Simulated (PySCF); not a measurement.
Gas-phase reaction: SnH4 + 5 O2 ⇌ SnO2 + 4 HO2

Computed with PySCF (xtb for GFN2) and rigid-rotor harmonic-oscillator thermochemistry at 1 bar. † marks an energy on the PBE0/def2-TZVP geometry and frequencies; other levels use their own. MP2 and CCSD(T) freeze the core. Open shells (unrestricted): O2 (multiplicity 3), HO2 (multiplicity 2); the rest are closed-shell singlets. GFN2 has no spin-polarisation term. Sn: scalar-relativistic def2 core potential, no spin-orbit coupling. SnO2: computed as isolated molecules; such fragments, hydroxides, amides, oligomers or adducts are transient or little studied in the gas. MP2 isn't extrapolated to the basis-set limit; its ΔH°(298 K) is 181.5 kJ in def2-SVP and -6.9 kJ in def2-TZVPP. CCSD(T) isn't extrapolated to the basis-set limit; its ΔH°(298 K) is 125.5 kJ in def2-SVP and -32.2 kJ in def2-TZVPP. The harmonic model lacks anharmonicity and excited electronic states, which grow with temperature; levels with a mode under 35 cm⁻¹ are left out. Warning, large T1 diagnostic: SnO2 (CCSD(T)/def2-SVP†).

```json
[
 {"level": "CCSD(T)/def2-SVP†", "ΔE electronic, kJ": "84", "ΔH°(298 K), kJ": "125", "ΔS°(298 K), J/K": "-83", "ΔG°(1000 K), kJ": "213"},
 {"level": "GFN2-xTB", "ΔE electronic, kJ": "-992", "ΔH°(298 K), kJ": "-959", "ΔS°(298 K), J/K": "-73", "ΔG°(1000 K), kJ": "-881"},
 {"level": "HF/def2-TZVP†", "ΔE electronic, kJ": "194", "ΔH°(298 K), kJ": "235", "ΔS°(298 K), J/K": "-83", "ΔG°(1000 K), kJ": "323"},
 {"level": "MP2/def2-SVP†", "ΔE electronic, kJ": "140", "ΔH°(298 K), kJ": "182", "ΔS°(298 K), J/K": "-83", "ΔG°(1000 K), kJ": "269"},
 {"level": "MP2/def2-TZVPP†", "ΔE electronic, kJ": "-48", "ΔH°(298 K), kJ": "-7", "ΔS°(298 K), J/K": "-83", "ΔG°(1000 K), kJ": "81"},
 {"level": "PBE/def2-TZVP†", "ΔE electronic, kJ": "-76", "ΔH°(298 K), kJ": "-35", "ΔS°(298 K), J/K": "-83", "ΔG°(1000 K), kJ": "52"},
 {"level": "PBE0/def2-QZVP†", "ΔE electronic, kJ": "-46", "ΔH°(298 K), kJ": "-5", "ΔS°(298 K), J/K": "-83", "ΔG°(1000 K), kJ": "83"},
 {"level": "PBE0/def2-TZVP", "ΔE electronic, kJ": "-16", "ΔH°(298 K), kJ": "25", "ΔS°(298 K), J/K": "-83", "ΔG°(1000 K), kJ": "113"},
 {"level": "LDA/def2-TZVP†", "ΔE electronic, kJ": "-132", "ΔH°(298 K), kJ": "-90", "ΔS°(298 K), J/K": "-83", "ΔG°(1000 K), kJ": "-3"},
 {"level": "ωB97M-V/def2-TZVP†", "ΔE electronic, kJ": "-45", "ΔH°(298 K), kJ": "-4", "ΔS°(298 K), J/K": "-83", "ΔG°(1000 K), kJ": "84"},
 {"level": "ωB97X-V/def2-TZVP†", "ΔE electronic, kJ": "1", "ΔH°(298 K), kJ": "42", "ΔS°(298 K), J/K": "-83", "ΔG°(1000 K), kJ": "130"}
]
```
ΔH° is lowest at GFN2-xTB and highest at HF/def2-TZVP†. No reference value is set beside these.
